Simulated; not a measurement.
# armchair SiC nanoribbon (N = 6, F edges): bands by functional and under strain, part 2 of 4

Wanted: the relaxed geometry and the bands of the armchair SiC nanoribbon (N = 6, F edges).

DFT PBE, plane waves, PAW; relaxation of a wire's period (the session's first sound run).

So far. Step 2 (Relaxing the period): The cell's length comes to 5.483 Å with spin left out.

## Step 3: Bands of the perfect wire

This step: DFT PBE, plane waves, PAW; channels and complex bands of a perfect wire.

At the relaxed period the Bloch states of the perfect wire are found at each energy: those that move forward count the open channels, and those that decay describe how a disturbance dies away inside the wire itself. An energy step of 0.035 eV is under the 0.039 eV that the program asks for its thermal average at 300 K.

Contents of input.yaml:

```yaml
crystal:
  lattice:
    - [17.661, 0.0, 0.0]
    - [0.0, 7.0, 0.0]
    - [0.0, 0.0, 5.4833417852]
  atoms:
    - { symbol: Si, position: [0.286826946, 0.5, 0.005958195] }
    - { symbol: Si, position: [0.456984361, 0.5, 0.995825764] }
    - { symbol: Si, position: [0.629965512, 0.5, 0.998157228] }
    - { symbol: C, position: [0.284218983, 0.5, 0.326632306] }
    - { symbol: C, position: [0.456410675, 0.5, 0.3246225] }
    - { symbol: C, position: [0.630230949, 0.5, 0.326433032] }
    - { symbol: F, position: [0.795786825, 0.5, 0.391597122] }
    - { symbol: F, position: [0.213525953, 0.5, 0.431518732] }
    - { symbol: Si, position: [0.370021619, 0.5, 0.498157228] }
    - { symbol: Si, position: [0.54300277, 0.5, 0.495825764] }
    - { symbol: Si, position: [0.713160185, 0.5, 0.505958195] }
    - { symbol: C, position: [0.369756182, 0.5, 0.826433032] }
    - { symbol: C, position: [0.543576456, 0.5, 0.8246225] }
    - { symbol: C, position: [0.715768148, 0.5, 0.826632306] }
    - { symbol: F, position: [0.204200306, 0.5, 0.891597122] }
    - { symbol: F, position: [0.786461178, 0.5, 0.931518732] }
kpoints:
  mp_grid: { grid: [1, 1, 15] }
  band_path: { path: ["Γ", Z], npoints: 50 }
scf:
  occupations: { method: fermi_dirac, width: 0.05 }
hamiltonian:
  xc: pbe
output:
  transmission:
    e_range: [-2, 2]
    de: 0.035
    kmesh: [1, 1]
    reduced_basis: true
    leads: [[0, 0]]
  dos: { e_range: [-5, 4] }
  write_potential: true
  write_density: true
  volumetric_format: npy
  elf: true
```

Run with:

```console
$ dft run input.yaml --threads 4 --pin off --max-ram 16384MiB --backend cpu --events-out ev --progress --plain --runs-dir out
```

Numbers of over 12 decimals in the logs are rounded to 6 here.

What it wrote:

```text
[...]
Crystal: 16 atoms, lattice volume = 677.889 Å³
Basis set: ecut = 420 eV, 13223 PW (Γ)
Bands: 54, of which v1, the nominal top of the filled ones, is band 38 counted from 1 (37 counted from 0)
Symmetry: 4 space group operations
[...]
k-points: 8 of 15 (time reversal used)
[...]
SCF iter   1: F=—  HF=-8547.791621 eV  |F-HF|=—  |Δ(HF+E_count)|=         —  Δρ=3.88e-3  dr2=1.30e-1  ethr=1.77e-3  ⟨swp⟩=8.8  Hψ=2484  notcnv=0  defer=6
[...]
SCF iter   9: F=-8547.778634 eV  HF=-8547.778634 eV  |F-HF|=4.20e-9  |Δ(HF+E_count)|=   5.64e-9  Δρ=1.17e-6  dr2=6.66e-9  ethr=1.32e-10  ⟨swp⟩=3.0  Hψ=926  notcnv=0
SCF 1 converged in 9 iterations: F = -8547.778634 eV  dr2 = 6.66e-9
[...]
NSCF: frozen V_eff on 51 k-points
transmission: 7 of 42 steps passed
transmission: 14 of 42 steps passed
[...]
transmission: 42 of 42 steps passed
WARN: The output density's exchange-correlation potential varies sharply where the density is thin. Do not read a vacuum level from v_tot or v_xc, or from such a field of the output density. On a cell that repeats whose density bears no net charge and no dipole along the vacuum's axis use v_es (v_loc + v_h of the components); under efield.dipole_correction with no amplitude use v_es + v_field, which holds any externa [...]
Second SCF, for the conductance: iteration 1, dr2 9.977e-9 eV
Second SCF, for the conductance: iteration 2, dr2 2.747e-9 eV
Second SCF, for the conductance: iteration 3, dr2 6.941e-10 eV
transmission: 7 of 42 steps passed
transmission: 14 of 42 steps passed
[...]
transmission: 42 of 42 steps passed
SCF converged after 9 iterations
Free energy (F): -8547.778634 eV
[...]
Internal energy: -8547.778634 eV  (E = F + TS)
E sigma→0 (E₀):  -8547.778634 eV
Fermi energy:    -0.943014 eV
[...]
--- Band table (eV; the first three rows and the last of 8) ---
  k-point 0: bands = [... 34 lower, -3.4464, -2.9800, -2.0824, -1.9672, 0.0343, 0.2083, 0.4801, 0.6646, ... 12 higher]
  k-point 1: bands = [... 34 lower, -3.4418, -3.0517, -2.1397, -1.9832, 0.1320, 0.2793, 0.5046, 0.6606, ... 12 higher]
  k-point 2: bands = [... 34 lower, -3.4314, -3.2429, -2.2862, -2.0277, 0.3875, 0.4681, 0.5777, 0.6634, ... 12 higher]
  k-point 7: bands = [... 34 lower, -4.0531, -3.8784, -2.6162, -2.5150, 0.8550, 0.9892, 1.0898, 1.1906, ... 12 higher]
--- Transmission ---
  basis      : 1085 plane waves across, 7 finite elements along
  points     : 1, standing for a mesh of 1 x 1
  filling    : by a second SCF (3 iterations) under fermi_dirac of width 0.025852 eV on a mesh of 1 x 1 x 26, whose Fermi level is -0.954399 eV
  energies   : 115 from -2.000000 to 1.990000 eV about the Fermi level, 0.035000 eV apart; the leads are filled to 0.000000 eV, and channels, transmission and decay are at -0.005000 eV
  crystal 0  : C6F4Si6, at the sites [0, 0], period 5.4833 Å: whole cells are its period
    offset         : up to 0.0000 Å between an atom of the period and one for which it stands
    filled         : 0.4 meV over the level at which it is neutral
    channels       : 0.000000e0 a spin
    conductance    : 2.1505e-3 S/m² at 300 K; may be off by some 0.4 % by where its bands' edges are placed, 0.6 % from the distance to neutral
    slowest decay  : 0.1988 /Å at (0.0000, 0.0000)
```

Run time: 8.4 min. Hardware: 4 threads of AMD EPYC 7R13 (Zen 3), shared host; peak memory 2.3 GiB.

The column dr2 measures how far the density is from self-consistency, as an energy; F and HF (Harris–Foulkes) agree once it is small.

Numbers from this step:

* channels at the energy nearest the Fermi level, one spin: 0
* conductance of the lead as this run defines it: 3.43e-17 G₀
* slowest decay in the lead at the energy nearest the Fermi level: 0.1988 Å⁻¹
* band gap: 2.001 eV

Open channels of the lead, one spin against energy, zero at the Fermi level:

| energy (eV) | open channels of the lead, one spin |
| --- | --- |
| -2.00 | 0 |
| -1.90 | 0 |
| -1.79 | 0 |
| -1.69 | 2 |
| -1.58 | 2 |
| -1.48 | 2 |
| -1.37 | 2 |
| -1.23 | 2 |
| -1.12 | 1 |
| -1.02 | 1 |
| -0.92 | 0 |
| -0.81 | 0 |
| -0.70 | 0 |
| -0.60 | 0 |
| -0.49 | 0 |
| -0.39 | 0 |
| -0.28 | 0 |
| -0.18 | 0 |
| -0.07 | 0 |
| -0.01 | 0 |
| 0.07 | 0 |
| 0.17 | 0 |
| 0.28 | 0 |
| 0.38 | 0 |
| 0.48 | 0 |
| 0.59 | 0 |
| 0.69 | 0 |
| 0.80 | 0 |
| 0.91 | 0 |
| 1.01 | 1 |
| 1.11 | 1 |
| 1.22 | 2 |
| 1.36 | 2 |
| 1.47 | 3 |
| 1.57 | 3 |
| 1.68 | 4 |
| 1.78 | 5 |
| 1.89 | 5 |
| 1.99 | 5 |

The slowest values at each energy, most degenerate partners merged, listed up to 1.5 1/Å. Im kz of the slowest decaying states against energy, zero at the Fermi level:

| energy (eV) | decay 1 (Å⁻¹) | decay 2 (Å⁻¹) | decay 3 (Å⁻¹) | decay 4 (Å⁻¹) |
| --- | --- | --- | --- | --- |
| -2.0000 | 0.0450 | 0.163 | 0.328 | 0.352 |
| -1.7550 | 0.0300 | 0.138 | 0.358 | 0.365 |
| -1.5100 | 0.180 | 0.374 | 0.387 | 0.388 |
| -1.2650 | 0.209 | 0.381 | 0.396 | 0.417 |
| -0.9850 | 0.0970 | 0.112 | 0.261 | 0.385 |
| -0.7400 | 0.170 | 0.202 | 0.387 | 0.405 |
| -0.4950 | 0.198 | 0.211 | 0.386 | 0.405 |
| -0.2500 | 0.209 | 0.212 | 0.384 | 0.402 |
| -0.0050 | 0.199 | 0.216 | 0.379 | 0.396 |
| 0.2400 | 0.182 | 0.210 | 0.372 | 0.388 |
| 0.4850 | 0.156 | 0.195 | 0.363 | 0.376 |
| 0.7650 | 0.109 | 0.161 | 0.349 | 0.357 |
| 1.0100 | 0.106 | 0.320 | 0.334 | 0.336 |
| 1.2550 | 0.206 | 0.306 | 0.307 | 0.315 |
| 1.5000 | 0.176 | 0.264 | 0.292 | 0.365 |
| 1.7450 | 0.172 | 0.178 | 0.242 | 0.261 |

Electronic bands along the path, in eV, zero at the Fermi level:

| point | band 35 | band 36 | band 37 | band 38 | band 39 | band 40 | band 41 | band 42 |
| --- | --- | --- | --- | --- | --- | --- | --- | --- |
| Γ | -2.50 | -2.04 | -1.14 | -1.02 | 0.98 | 1.15 | 1.42 | 1.61 |
| halfway | -2.78 | -2.50 | -1.65 | -1.22 | 1.56 | 1.76 | 1.78 | 1.87 |
| Z | -3.03 | -3.03 | -1.63 | -1.63 | 1.86 | 1.86 | 2.09 | 2.09 |

Electrostatic potential energy in the ca plane at fractional y = 0.500, with atoms of Si and C and F within 0.2 Å of it. With pseudopotentials it is smooth inside the atoms' cores, unlike the true potential.

Ten even steps from '0' (-62 eV) to '9' (4 eV), each cell a mean:
```
999999999999999
999999999999999
999999999999999
999999999999999
699973259999843
699985457888633
999987200473016
678887533686556
026610488899840
357754677898863
889986201573027
788987423686347
037621588999841
147733578899852
889987311575237
788987312575237
136632578899852
136621489999852
789984237999533
899997669999645
999999999999999
999999999999999
999999999999999
999999999999999
```
Columns run along c (5.5 Å; values clipped at the 3rd and 97th percentile), rows up along a (17.7 Å). Atoms in or near the plane, at fractional coordinates: Si at (0.01, 0.29), Si at (0.00, 0.46), Si at (0.00, 0.63), C at (0.33, 0.28), C at (0.32, 0.46), C at (0.33, 0.63), F at (0.39, 0.80), F at (0.43, 0.21), Si at (0.50, 0.37), Si at (0.50, 0.54), Si at (0.51, 0.71), C at (0.83, 0.37), C at (0.82, 0.54), C at (0.83, 0.72) and more.

ELF in the ca plane at fractional y = 0.500, with atoms of Si and C and F within 0.2 Å of it. It is the smooth field of the valence electrons, not physical close to the nuclei.

Values, 24 rows by 15 columns, each cell a mean:
```
0.00 0.00 0.00 0.00 0.00 0.00 0.00 0.00 0.00 0.00 0.00 0.00 0.00 0.00 0.00
0.00 0.00 0.00 0.00 0.00 0.00 0.00 0.00 0.00 0.00 0.00 0.00 0.00 0.00 0.00
0.01 0.00 0.00 0.01 0.04 0.07 0.08 0.07 0.03 0.00 0.00 0.01 0.02 0.03 0.02
0.24 0.07 0.01 0.13 0.41 0.56 0.60 0.52 0.30 0.05 0.01 0.12 0.34 0.42 0.37
0.76 0.48 0.06 0.36 0.79 0.75 0.68 0.80 0.59 0.13 0.03 0.32 0.75 0.78 0.72
0.73 0.49 0.07 0.22 0.61 0.72 0.71 0.70 0.38 0.24 0.31 0.34 0.59 0.69 0.64
0.31 0.09 0.03 0.08 0.22 0.35 0.29 0.26 0.24 0.70 0.90 0.67 0.22 0.40 0.56
0.62 0.30 0.38 0.53 0.68 0.83 0.81 0.57 0.25 0.43 0.60 0.55 0.60 0.85 0.89
0.28 0.45 0.85 0.82 0.44 0.34 0.70 0.73 0.40 0.11 0.07 0.16 0.36 0.43 0.36
0.38 0.37 0.68 0.73 0.65 0.71 0.85 0.77 0.40 0.27 0.38 0.52 0.71 0.79 0.68
0.59 0.22 0.11 0.19 0.38 0.52 0.44 0.35 0.26 0.72 0.86 0.65 0.34 0.56 0.78
0.59 0.26 0.27 0.38 0.56 0.73 0.70 0.49 0.27 0.59 0.76 0.69 0.60 0.77 0.84
0.28 0.45 0.82 0.79 0.50 0.47 0.75 0.74 0.39 0.15 0.17 0.32 0.52 0.56 0.44
0.31 0.41 0.76 0.77 0.58 0.59 0.81 0.77 0.40 0.20 0.26 0.41 0.61 0.68 0.56
0.61 0.25 0.18 0.28 0.48 0.63 0.57 0.42 0.26 0.66 0.83 0.69 0.47 0.65 0.81
0.61 0.22 0.13 0.17 0.33 0.56 0.57 0.45 0.26 0.64 0.82 0.68 0.47 0.66 0.81
0.32 0.34 0.72 0.72 0.49 0.58 0.85 0.80 0.39 0.20 0.29 0.47 0.68 0.71 0.55
0.26 0.37 0.78 0.78 0.44 0.36 0.56 0.44 0.22 0.06 0.03 0.14 0.33 0.42 0.37
0.67 0.27 0.14 0.18 0.46 0.72 0.60 0.74 0.77 0.28 0.09 0.55 0.76 0.67 0.73
0.72 0.32 0.03 0.10 0.54 0.77 0.75 0.71 0.56 0.14 0.10 0.58 0.79 0.75 0.79
0.29 0.09 0.01 0.02 0.13 0.24 0.24 0.17 0.07 0.01 0.02 0.17 0.34 0.42 0.41
0.02 0.01 0.00 0.00 0.01 0.01 0.01 0.01 0.00 0.00 0.00 0.01 0.02 0.03 0.04
0.00 0.00 0.00 0.00 0.00 0.00 0.00 0.00 0.00 0.00 0.00 0.00 0.00 0.00 0.00
0.00 0.00 0.00 0.00 0.00 0.00 0.00 0.00 0.00 0.00 0.00 0.00 0.00 0.00 0.00
```
Columns run along c (5.5 Å), rows up along a (17.7 Å). Atoms in or near the plane, at fractional coordinates: Si at (0.01, 0.29), Si at (0.00, 0.46), Si at (0.00, 0.63), C at (0.33, 0.28), C at (0.32, 0.46), C at (0.33, 0.63), F at (0.39, 0.80), F at (0.43, 0.21), Si at (0.50, 0.37), Si at (0.50, 0.54), Si at (0.51, 0.71), C at (0.83, 0.37), C at (0.82, 0.54), C at (0.83, 0.72) and more.

Valence density in the ca plane at fractional y = 0.500, with atoms of Si and C and F within 0.2 Å of it. It is the smooth field of the valence electrons, not physical close to the nuclei.

Ten steps, logarithmic in the rise over the least value, from '0' (0.00 × 1e0 e/Å³) to '9' (8.41 × 1e0 e/Å³), each cell a mean:
```
000000000000000
000000000000000
000000000000000
100023421000122
731269973112589
731257864234689
311123322456665
322345543345565
234566643112333
334456543223444
321233322456665
322334433345665
234566643222343
334566543223444
322234432455665
322234433455665
234566643223443
334566642111344
532248996214798
420136874114798
100000100000121
000000000000000
000000000000000
000000000000000
```
Columns run along c (5.5 Å), rows up along a (17.7 Å). Atoms in or near the plane, at fractional coordinates: Si at (0.01, 0.29), Si at (0.00, 0.46), Si at (0.00, 0.63), C at (0.33, 0.28), C at (0.32, 0.46), C at (0.33, 0.63), F at (0.39, 0.80), F at (0.43, 0.21), Si at (0.50, 0.37), Si at (0.50, 0.54), Si at (0.51, 0.71), C at (0.83, 0.37), C at (0.82, 0.54), C at (0.83, 0.72) and more.

By hand: a barrier of this wire, of length L, would pass T ∝ exp(−2κL) at this energy; with κ = 0.199 Å⁻¹ one decade takes ln 10 / (2κ) = 5.79 Å.

At the computed energy nearest the Fermi level there are 0 channels a spin, and the thermal average gives 3.4e-17 G₀; the gap is 2.00 eV.

## Step 4: Another level of theory, level LDA, cutoff 420 eV

This step: DFT LDA, plane waves, PAW; bands of a perfect wire at the PBE geometry.

The atoms stay at the PBE geometry and the functional changes. At fixed atoms LDA and the gradient-corrected functionals usually give like bands; this run checks that. Against the first PBE run of this kind, the mesh along the wire has 11 points against 15.

Changes to input.yaml since step 3:

```diff
@@ -23,3 +23,3 @@
 kpoints:
-  mp_grid: { grid: [1, 1, 15] }
+  mp_grid: { grid: [1, 1, 11] }
   band_path: { path: ["Γ", Z], npoints: 50 }
@@ -28,14 +28,2 @@
 hamiltonian:
-  xc: pbe
-output:
-  transmission:
-    e_range: [-2, 2]
-    de: 0.035
-    kmesh: [1, 1]
-    reduced_basis: true
-    leads: [[0, 0]]
-  dos: { e_range: [-5, 4] }
-  write_potential: true
-  write_density: true
-  volumetric_format: npy
-  elf: true
+  xc: lda
```

What it wrote:

```text
[...]
Crystal: 16 atoms, lattice volume = 677.889 Å³
Basis set: ecut = 420 eV, 13223 PW (Γ)
Bands: 54, of which v1, the nominal top of the filled ones, is band 38 counted from 1 (37 counted from 0)
Symmetry: 4 space group operations
[...]
k-points: 6 of 11 (time reversal used)
[...]
SCF iter   1: F=—  HF=-8277.349964 eV  |F-HF|=—  |Δ(HF+E_count)|=         —  Δρ=5.25e-3  dr2=1.74e-1  ethr=1.77e-3  ⟨swp⟩=9.5  Hψ=1873  notcnv=0  defer=5
[...]
SCF iter   9: F=-8277.318046 eV  HF=-8277.318046 eV  |F-HF|=5.44e-9  |Δ(HF+E_count)|=   4.39e-8  Δρ=1.56e-6  dr2=1.82e-8  ethr=1.32e-10  ⟨swp⟩=12.8  Hψ=1426  notcnv=0
SCF 1 converged in 9 iterations: F = -8277.318046 eV  dr2 = 1.82e-8
[...]
SCF converged after 9 iterations
Free energy (F): -8277.318046 eV
[...]
Internal energy: -8277.318046 eV  (E = F + TS)
E sigma→0 (E₀):  -8277.318046 eV
Fermi energy:    -1.210589 eV
[...]
--- Band table (eV; the first three rows and the last of 6) ---
  k-point 0: bands = [... 34 lower, -3.6858, -3.2145, -2.3200, -2.2069, -0.2563, -0.0700, 0.2766, 0.3852, ... 12 higher]
  k-point 1: bands = [... 34 lower, -3.6774, -3.3469, -2.4247, -2.2359, -0.0773, 0.0593, 0.3199, 0.3774, ... 12 higher]
  k-point 2: bands = [... 34 lower, -3.6707, -3.6650, -2.6604, -2.3136, 0.2773, 0.3739, 0.4486, 0.4690, ... 12 higher]
  k-point 5: bands = [... 34 lower, -4.3266, -4.0878, -2.8743, -2.7352, 0.5380, 0.7201, 0.7545, 0.9011, ... 12 higher]
```

The job ended after 28 s (4 threads; peak memory 1.9 GiB).

This step gave:

| Item | Value |
| --- | --- |
| band gap | 1.951 eV |

Electronic bands along the path, in eV, zero at the Fermi level:

| point | band 35 | band 36 | band 37 | band 38 | band 39 | band 40 | band 41 | band 42 |
| --- | --- | --- | --- | --- | --- | --- | --- | --- |
| Γ | -2.48 | -2.00 | -1.11 | -1.00 | 0.95 | 1.14 | 1.49 | 1.60 |
| halfway | -2.75 | -2.47 | -1.62 | -1.19 | 1.53 | 1.76 | 1.81 | 1.86 |
| Z | -3.00 | -3.00 | -1.60 | -1.60 | 1.84 | 1.84 | 2.04 | 2.04 |

The gap is 1.95 eV, against 2.00 eV under PBE at the relaxed period.

## Step 5: Levels at the same atoms, level PBEsol, cutoff 420 eV

This step: DFT PBEsol, plane waves, PAW; bands of a perfect wire at the PBE geometry.

The atoms stay at the PBE geometry and the functional changes. At fixed atoms LDA and the gradient-corrected functionals usually give like bands; this run checks that. Against the first PBE run of this kind, the mesh along the wire has 11 points against 15.

Changes to input.yaml since step 4:

```diff
@@ -28,2 +28,2 @@
 hamiltonian:
-  xc: lda
+  xc: pbesol
```

What it wrote:

```text
[...]
Crystal: 16 atoms, lattice volume = 677.889 Å³
Basis set: ecut = 420 eV, 13223 PW (Γ)
Bands: 54, of which v1, the nominal top of the filled ones, is band 38 counted from 1 (37 counted from 0)
Symmetry: 4 space group operations
[...]
k-points: 6 of 11 (time reversal used)
[...]
--- Band table (eV; the first three rows and the last of 6) ---
  k-point 0: bands = [... 34 lower, -3.4916, -3.0236, -2.1209, -2.0039, -0.0355, 0.1493, 0.5033, 0.6098, ... 12 higher]
  k-point 1: bands = [... 34 lower, -3.4835, -3.1552, -2.2252, -2.0333, 0.1437, 0.2791, 0.5478, 0.6026, ... 12 higher]
  k-point 2: bands = [... 34 lower, -3.4780, -3.4719, -2.4600, -2.1118, 0.5019, 0.5954, 0.6794, 0.6935, ... 12 higher]
  k-point 5: bands = [... 34 lower, -4.1335, -3.8954, -2.6734, -2.5347, 0.7692, 0.9518, 0.9818, 1.1310, ... 12 higher]
[key lines of the parts left out:]
SCF converged after 9 iterations
Free energy (F): -8404.131113 eV
Fermi energy:    -0.998963 eV
```

Wall time 27 s (4 threads); peak memory 1.8 GiB.

The gap is 1.97 eV, against 2.00 eV under PBE at the relaxed period.

## Step 6: Another level of theory, level r2SCAN, cutoff 500 eV

This step: DFT r2SCAN, plane waves, PAW; bands of a perfect wire at the PBE geometry.

The atoms stay at the PBE geometry and the functional changes. r2SCAN also reads the kinetic-energy density; it often gives larger moments and wider gaps than PBE, at a higher cost. Against the first PBE run of this kind, the cutoff is 500 eV against 420 and the mesh along the wire has 11 points against 15.

Changes to input.yaml since step 5:

```diff
@@ -28,2 +28,2 @@
 hamiltonian:
-  xc: pbesol
+  xc: r2scan
```

What it wrote:

```text
[...]
Crystal: 16 atoms, lattice volume = 677.889 Å³
Basis set: ecut = 500 eV, 17179 PW (Γ), exchange–correlation on 540×216×160 points (64 copies of the dense FFT grid, shifted against one another)
Bands: 54, of which v1, the nominal top of the filled ones, is band 38 counted from 1 (37 counted from 0)
Symmetry: 4 space group operations
[...]
k-points: 6 of 11 (time reversal used)
[...]
--- Band table (eV; the first three rows and the last of 6) ---
  k-point 0: bands = [... 34 lower, -3.7078, -3.2148, -2.2687, -2.1438, 0.1020, 0.2889, 0.7216, 0.7776, ... 12 higher]
  k-point 1: bands = [... 34 lower, -3.6989, -3.3487, -2.3749, -2.1751, 0.2874, 0.4231, 0.7699, 0.7711, ... 12 higher]
  k-point 2: bands = [... 34 lower, -3.6852, -3.6806, -2.6173, -2.2591, 0.6639, 0.7543, 0.8671, 0.9120, ... 12 higher]
  k-point 5: bands = [... 34 lower, -4.3706, -4.1202, -2.8491, -2.7047, 0.9538, 1.1462, 1.3327, 1.4827, ... 12 higher]
[key lines of the parts left out:]
SCF converged after 9 iterations
Free energy (F): -8577.494710 eV
Fermi energy:    -1.000960 eV
```

The job ended after 50 s (4 threads; peak memory 3.1 GiB; 3.3 min of CPU time).

Electronic bands along the path, in eV, zero at the Fermi level:

| point | band 35 | band 36 | band 37 | band 38 | band 39 | band 40 | band 41 | band 42 |
| --- | --- | --- | --- | --- | --- | --- | --- | --- |
| Γ | -2.71 | -2.21 | -1.27 | -1.14 | 1.10 | 1.29 | 1.72 | 1.78 |
| halfway | -2.98 | -2.70 | -1.80 | -1.35 | 1.72 | 2.05 | 2.07 | 2.12 |
| Z | -3.25 | -3.25 | -1.78 | -1.78 | 2.05 | 2.05 | 2.42 | 2.42 |

The gap is 2.25 eV, against 2.00 eV under PBE at the relaxed period.

(Part 2 of 4 ends here.)

[Logs are printed without paths, hosts, clocks, repeated set-up lines and the standing remarks that a program may print on its own settings, such as how far it seeks lower states.]

[Hosts, paths, dates, database ids (printed as entryN), source tags and the programs' standing remarks are cut or masked in the printed files.]
